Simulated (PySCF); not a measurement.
Gas-phase reaction: 2 H3SiPH2 = PH3 + PH + 2 SiH3

Method: PySCF energies plus ideal-gas RRHO corrections (1 bar). † marks an energy on the PBE0/def2-TZVP geometry and frequencies; other levels use their own. MP2 freezes the core. 6-31G* has spherical d functions here. Open shells (unrestricted): PH (multiplicity 3), SiH3 (multiplicity 2); the rest are closed-shell singlets. B3LYP is the form with VWN-RPA correlation. MP2 isn't extrapolated to the basis-set limit.

PBE/def2-TZVP† gives ΔH°(298 K) = 561 kJ.

Problem. What do HF/6-31G*, MP2/def2-SVP†, B3LYP/def2-TZVP† give?

Solution. HF/6-31G*: 355 kJ; MP2/def2-SVP†: 511 kJ; B3LYP/def2-TZVP†: 532 kJ. For scale, ΔH°(298 K) is 561 kJ at this level, 587 kJ at ωB97M-V/def2-TZVP†, and runs from 355 to 662 kJ over the 20 levels computed.
